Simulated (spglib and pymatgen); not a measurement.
## DyAl₇Au₃: one structure

A powder of DyAl7Au3 is trigonal.

Simulated powder pattern, Co Kα, λ = 1.79026 Å (kinematic, ideal powder, no thermal factors, no anomalous dispersion; the 18 strongest lines at most, above 1 %, up to 2θ = 90°):

| 2θ (°) | I/Imax (%) |
|---|---|
| 17.76 | 7.5 |
| 29.74 | 11 |
| 29.78 | 100 |
| 39.72 | 39 |
| 42.87 | 6.9 |
| 44.75 | 9.4 |
| 45.36 | 41 |
| 52.80 | 33 |
| 55.18 | 19 |
| 55.21 | 27 |
| 61.84 | 9.8 |
| 72.11 | 6.4 |
| 74.14 | 19 |
| 79.87 | 20 |
| 79.95 | 13 |
| 83.80 | 6.9 |
| 85.54 | 6.5 |
| 89.43 | 13 |

Task: Index the lines and give the lattice centring and cell parameters.

Result: Centring R, a = b = 8.042 Å, c = 20.931 Å, α = β = 90.00°, γ = 120.00°. Lines: 17.76° (0 1 -1 2), 29.74° (0006), 29.78° (1 1 -2 3), 39.72° (1 1 -2 6), 42.87° (0 1 -1 8), 44.75° (2 1 -3 4), 45.36° (3 0 -3 0), 52.80° (1 1 -2 9), 55.18° (0 3 -3 6)+(3 0 -3 6), 55.21° (2 2 -4 3), 61.84° (2 2 -4 6), 72.11° (2 2 -4 9), 74.14° (4 1 -5 3)+(1 4 -5 3), 79.87° (3 0 -3 12)+(0 3 -3 12), 79.95° (1 4 -5 6)+(4 1 -5 6), 83.80° (3 3 -6 0), 85.54° (1 1 -2 15), 89.43° (4 1 -5 9)+(1 4 -5 9). The structure behind the pattern has space group R-3c, hexagonal axes (No. 167); the lines alone need not fix it.

Structure: Materials Project mp-16623, relaxed with DFT. Worked out with spglib and pymatgen to 0.01 Å.
